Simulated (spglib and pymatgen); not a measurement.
# TbMnSi: one structure

This cell was written in a non-standard basis with a shifted origin.

```xyz
6
Lattice="-2.7824 7.7140 1.1947 -3.9640 -0.0463 3.8512 3.6635 1.3492 -0.1789" Properties=species:S:1:pos:R:3 pbc="T T T"
Mn    -3.4383     2.2173     3.1863
Mn    -1.4563     2.2404     1.2607
Si     0.8794     1.6132     1.6743
Si    -2.1105     4.1936     2.5938
Tb    -4.4187     5.0130     4.1938
Tb     0.4051     8.5078     1.2690
```

Task: What is the symmetry of this crystal? Give space group, standard cell and sites.

Result: Tetragonal, point group 4/mmm, Pearson symbol tP6; the primitive cell holds 6 atoms. Sites, in one of the equivalent choices of origin:

Space group P4/nmm, origin choice 1 (No. 129); a = b = 3.9082 Å, c = 7.3076 Å, α = β = γ = 90.00°

| atom | site | symmetry | x | y | z |
|---|---|---|---|---|---|
| Tb | 2c | 4mm | 0.0000 | 0.5000 | 0.3345 |
| Mn | 2a | -4m2 | 0.0000 | 0.0000 | 0.0000 |
| Si | 2c | 4mm | 0.5000 | 0.0000 | 0.2030 |

The structure is the DFT-relaxed one (GGA, GGA+U or r2SCAN) of Materials Project entry mp-20822. Analysis: spglib and pymatgen, 0.01 Å.
